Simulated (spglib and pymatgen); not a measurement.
Space group P4₂/mnm (No. 136); a = 7.1759 Å, b = 7.1759 Å, c = 3.8579 Å, α = 90.00°, β = 90.00°, γ = 90.00°

```tsv
atom	site	symmetry	x	y	z
Lu	2b	m.mm	0.0000	0.0000	0.5000
Fe	8i	m..	0.0909	0.3546	0.0000
Ge	4g	m.2m	0.2845	0.2845	0.5000
```

All Lu atoms are moved by 0.15 Å along [111], the rest is kept.

### Question
Which space group has the crystal after this change?

### Answer
Monoclinic, point group m (order 2, from 16), Pearson symbol mS28. Geometry alone; nothing is said of energy. Sites in one of the equivalent settings:

Space group Cm (No. 8); a = 10.1483 Å, b = 10.1483 Å, c = 3.8579 Å, α = 90.00°, β = 90.00°, γ = 90.00°

```json
[
 {"atom": "Lu", "site": "2a", "symmetry": "m", "x": "0.0138", "y": "0.5000", "z": "0.0138"},
 {"atom": "Lu", "site": "2a", "symmetry": "m", "x": "0.5138", "y": "0.5000", "z": "0.5138"},
 {"atom": "Fe", "site": "4b", "symmetry": "1", "x": "0.3682", "y": "0.2227", "z": "0.5000"},
 {"atom": "Fe", "site": "4b", "symmetry": "1", "x": "0.1318", "y": "0.2773", "z": "0.5000"},
 {"atom": "Fe", "site": "4b", "symmetry": "1", "x": "0.2773", "y": "0.3682", "z": "0.0000"},
 {"atom": "Fe", "site": "4b", "symmetry": "1", "x": "0.2227", "y": "0.1318", "z": "0.0000"},
 {"atom": "Ge", "site": "2a", "symmetry": "m", "x": "0.2155", "y": "0.5000", "z": "0.5000"},
 {"atom": "Ge", "site": "2a", "symmetry": "m", "x": "0.7845", "y": "0.5000", "z": "0.5000"},
 {"atom": "Ge", "site": "4b", "symmetry": "1", "x": "0.0000", "y": "0.2155", "z": "0.0000"}
]
```

The structure is the DFT-relaxed one (GGA, GGA+U or r2SCAN) of Materials Project entry mp-1104494. By spglib and pymatgen, symprec 0.01 Å.
